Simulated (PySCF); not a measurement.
Gas-phase reaction: 3 MoOF4 + 2 Cl ⇌ MoO2Cl2 + O + 2 MoF6

Computed with PySCF and rigid-rotor harmonic-oscillator thermochemistry at 1 bar. † marks an energy on the PBE0/def2-TZVP geometry and frequencies; other levels use their own. Open shells (unrestricted): Cl (multiplicity 2), O (multiplicity 3); the rest are closed-shell singlets. Spin-orbit splitting is ignored; it lowers the true energy and changes the entropy of Cl, O. Mo: scalar-relativistic def2 core potential, no spin-orbit coupling.

```csv
level,"ΔH°(298 K), kJ"
BLYP/def2-TZVP†,(withheld)
HF/def2-TZVP†,(withheld)
M06-2X/def2-TZVP†,192
PBE/def2-SVP,131
PBE/def2-TZVP†,139
PBE0/def2-SVP†,(withheld)
```

Complete the blanks.


- BLYP/def2-TZVP†, ΔH°(298 K), kJ: 169
- HF/def2-TZVP†, ΔH°(298 K), kJ: 183
- PBE0/def2-SVP†, ΔH°(298 K), kJ: 148
